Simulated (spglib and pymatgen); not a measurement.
# WSeS in P-3m1

Space group P-3m1 (No. 164); a = b = 3.254 Å, c = 36.894 Å, α = β = 90.00°, γ = 120.00°

```json
[
 {"atom": "W", "site": "2d", "symmetry": "3m.", "x": "0.6667", "y": "0.3333", "z": "0.2818"},
 {"atom": "W", "site": "2d", "symmetry": "3m.", "x": "0.3333", "y": "0.6667", "z": "0.0939"},
 {"atom": "Se", "site": "2d", "symmetry": "3m.", "x": "0.3333", "y": "0.6667", "z": "0.3281"},
 {"atom": "Se", "site": "2d", "symmetry": "3m.", "x": "0.3333", "y": "0.6667", "z": "0.2356"},
 {"atom": "S", "site": "2d", "symmetry": "3m.", "x": "0.6667", "y": "0.3333", "z": "0.0520"},
 {"atom": "S", "site": "2d", "symmetry": "3m.", "x": "0.6667", "y": "0.3333", "z": "0.1359"}
]
```

All S atoms are moved by 0.15 Å along [001], the rest is kept.

Question: Give the symmetry of the changed crystal and its independent sites.

Answer: Trigonal, point group 3m (order 6, from 12), Pearson symbol hP12. (No energy is implied.) Sites in one of the equivalent settings:

Space group P3m1 (No. 156); a = b = 3.254 Å, c = 36.894 Å, α = β = 90.00°, γ = 120.00°

```json
[
 {"atom": "W", "site": "1b", "symmetry": "3m.", "x": "0.3333", "y": "0.6667", "z": "0.7182"},
 {"atom": "W", "site": "1c", "symmetry": "3m.", "x": "0.6667", "y": "0.3333", "z": "0.2818"},
 {"atom": "W", "site": "1b", "symmetry": "3m.", "x": "0.3333", "y": "0.6667", "z": "0.0939"},
 {"atom": "W", "site": "1c", "symmetry": "3m.", "x": "0.6667", "y": "0.3333", "z": "0.9061"},
 {"atom": "Se", "site": "1b", "symmetry": "3m.", "x": "0.3333", "y": "0.6667", "z": "0.3281"},
 {"atom": "Se", "site": "1c", "symmetry": "3m.", "x": "0.6667", "y": "0.3333", "z": "0.6719"},
 {"atom": "Se", "site": "1c", "symmetry": "3m.", "x": "0.6667", "y": "0.3333", "z": "0.7644"},
 {"atom": "Se", "site": "1b", "symmetry": "3m.", "x": "0.3333", "y": "0.6667", "z": "0.2356"},
 {"atom": "S", "site": "1b", "symmetry": "3m.", "x": "0.3333", "y": "0.6667", "z": "0.9521"},
 {"atom": "S", "site": "1c", "symmetry": "3m.", "x": "0.6667", "y": "0.3333", "z": "0.0560"},
 {"atom": "S", "site": "1c", "symmetry": "3m.", "x": "0.6667", "y": "0.3333", "z": "0.1400"},
 {"atom": "S", "site": "1b", "symmetry": "3m.", "x": "0.3333", "y": "0.6667", "z": "0.8682"}
]
```

Coordinates from mp-1028663 of the Materials Project (computed, not measured). Analysis: spglib and pymatgen, 0.01 Å.
